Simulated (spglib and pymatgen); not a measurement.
An unreduced description of a crystal follows.

```
CELL_PARAMETERS angstrom
     -2.26658    -2.18051    -4.53263
      5.37486     0.31617    -1.20319
      3.57868    -2.91962     2.88828
ATOMIC_POSITIONS crystal
  Ga 0.46550 0.75935 0.53014
  Ga 0.46550 0.97023 0.92470
  Ga 0.07094 0.36479 0.53014
  Ga 0.86006 0.36479 0.92470
  Tb 0.46550 0.36479 0.22742
  Ti 0.96550 0.86479 0.97742
  Ti 0.96550 0.86479 0.47742
```

Task: What is the symmetry of this crystal? Give space group, standard cell and sites.

Result: Tetragonal, point group 4/mmm, Pearson symbol tI14; the primitive cell holds 7 atoms. Sites, in one of the equivalent choices of origin:

Space group I4/mmm (No. 139); a = b = 6.7851 Å, c = 5.4473 Å, α = β = γ = 90.00°

```json
[
 {"atom": "Tb", "site": "2a", "symmetry": "4/mmm", "x": "0.0000", "y": "0.0000", "z": "0.0000"},
 {"atom": "Ti", "site": "4d", "symmetry": "-4m2", "x": "0.0000", "y": "0.5000", "z": "0.2500"},
 {"atom": "Ga", "site": "8h", "symmetry": "m.2m", "x": "0.3027", "y": "0.3027", "z": "0.0000"}
]
```

The structure is the DFT-relaxed one (GGA, GGA+U or r2SCAN) of Materials Project entry mp-1025253. Analysis: spglib and pymatgen, 0.01 Å.
